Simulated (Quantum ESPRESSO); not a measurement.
Cs2NaGaH6: field gradients at the nuclei

```
CELL_PARAMETERS angstrom
      0.00000     4.30544     4.30544
      4.30544     0.00000     4.30544
      4.30544     4.30544     0.00000
ATOMIC_POSITIONS crystal
  Cs 0.25000 0.25000 0.25000
  Cs 0.75000 0.75000 0.75000
  Na 0.50000 0.50000 0.50000
  Ga 0.00000 0.00000 0.00000
  H  0.20988 0.79012 0.79012
  H  0.79012 0.20988 0.20988
  H  0.79012 0.20988 0.79012
  H  0.20988 0.79012 0.20988
  H  0.79012 0.79012 0.20988
  H  0.20988 0.20988 0.79012
```
The cell comes from the Materials Project (a computed structure). It is Cs2NaGaH6 in Fm-3m; whether this form has been observed was not checked. Stability against distortions was not tested.

Principal values are ordered |Vxx| ≤ |Vyy| ≤ |Vzz|, η = (Vxx − Vyy)/Vzz, and C_Q = eQVzz/h is given by its size. Cores are frozen. Against all-electron runs on small test molecules, this scheme's |Vzz| missed by −3 to +1 % on H. Static lattice: thermal averaging is not included.

Quadrupole moments taken as inputs (sizes, barn, from the tables of PySCF and pymatgen): ¹³³Cs 0.00343, ²³Na 0.104, ⁶⁹Ga 0.171, ²H 0.00286.

Q: What do the calculations give at each independent site (field gradients by the PAW reconstruction of the field gradient on a scalar-relativistic PBE ground state (a modified build of Quantum ESPRESSO, JTH datasets), 30 Ha, k-mesh 5×5×5 through Γ)?

A: 
```
site                         site symmetry  Vzz (10²¹ V/m²)   η_Q  ∣C_Q∣ (MHz)
---------------------------  -------------  ---------------  ----  -----------
Cs (atoms 1, 2)                       -43m                0     –    0 (¹³³Cs)
Na (atom 3)                           m-3m                0     –     0 (²³Na)
Ga (atom 4)                           m-3m                0     –     0 (⁶⁹Ga)
H (atoms 5, 6, 7, 8, 9, 10)            4mm             0.44  0.00   0.031 (²H)
```
